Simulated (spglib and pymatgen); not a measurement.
## K$_{4}$Rb$_{2}$Co$_{2}$O$_{5}$: one structure

A powder of K₄Rb₂Co₂O₅ is tetragonal.

Simulated powder pattern, Fe Kα, λ = 1.93735 Å (kinematic, ideal powder, no thermal factors, no anomalous dispersion; the 18 strongest lines at most, above 1 %, up to 2θ = 90°):

```
2θ (°)  I/Imax (%)
------  ----------
19.10           21
33.61          7.0
37.58          7.3
37.71           19
38.76           31
38.94          100
38.98          5.2
42.61           40
48.26           36
55.19           22
63.55           15
70.29           18
72.81          6.8
73.16          6.5
76.43           17
78.88          5.5
83.73          5.2
86.02           15
```

Task: What lattice and cell parameters give these lines?

Result: Centring P, a = 6.7019 Å, b = 6.7019 Å, c = 11.6754 Å, α = 90.00°, β = 90.00°, γ = 90.00°. Lines: 19.10° (002), 33.61° (200), 37.58° (113), 37.71° (210), 38.76° (004), 38.94° (202), 38.98° (211), 42.61° (212), 48.26° (220), 55.19° (214), 63.55° (224), 70.29° (206), 72.81° (216), 73.16° (410), 76.43° (412), 78.88° (332), 83.73° (422), 86.02° (414). The structure behind the pattern has space group P4₂/mnm (No. 136); the lines alone need not fix it.

Coordinates from mp-17522 of the Materials Project (computed, not measured). Worked out with spglib and pymatgen to 0.01 Å.
